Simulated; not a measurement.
Band structure of Ca3Lu (P1, 4 atoms in the cell).

```yaml
crystal:
  lattice:
    - [5.36177, 0.00000, 0.00000]
    - [0.00000, 5.36177, 0.00000]
    - [0.00000, 0.00000, 5.36177]
  atoms:
    - { symbol: Ca, position: [0.49684, 0.99898, 0.00843] }
    - { symbol: Ca, position: [0.99395, 0.49996, 0.99853] }
    - { symbol: Ca, position: [0.00265, 0.00248, 0.49072] }
    - { symbol: Lu, position: [0.50656, 0.49857, 0.50232] }
```

Computed with LDA (PW92), PAW files made with PBE (plane waves).

Settings: kpoints.mp_grid.grid = 3 3 3; hamiltonian.xc = lda; hamiltonian.pseudopotentials = {kind: paw} (the program's default PAW files); scf.occupations.method = fermi_dirac; scf.occupations.width = 0.136 eV; kpoints.band_path.npoints = 8.

The starting cell comes from a database of computed structures (which also holds hypothetical and non-ambient phases and stackings), without a prior relaxation at this level. Its atoms were displaced at random from the sites of space group no. 221. Spin-orbit coupling is off.

Levels in eV from the Fermi level, bands 24 to 31:
| point | 24 | 25 | 26 | 27 | 28 | 29 | 30 | 31 |
|---|---|---|---|---|---|---|---|---|
| Γ | -4.56 | -0.87 | -0.87 | -0.79 | 0.15 | 0.15 | 0.15 | 1.14 |
| X | -3.36 | -2.71 | -0.26 | 0.17 | 0.34 | 0.35 | 0.67 | 0.71 |
| M | -2.39 | -1.62 | -1.51 | -1.51 | 0.53 | 0.53 | 0.78 | 0.94 |
| R | -2.03 | -1.25 | -1.25 | -1.25 | -0.07 | -0.07 | -0.07 | 0.03 |

Bands cross the Fermi level along this path, so the cell is metallic at this level.

Keys are those of the program.
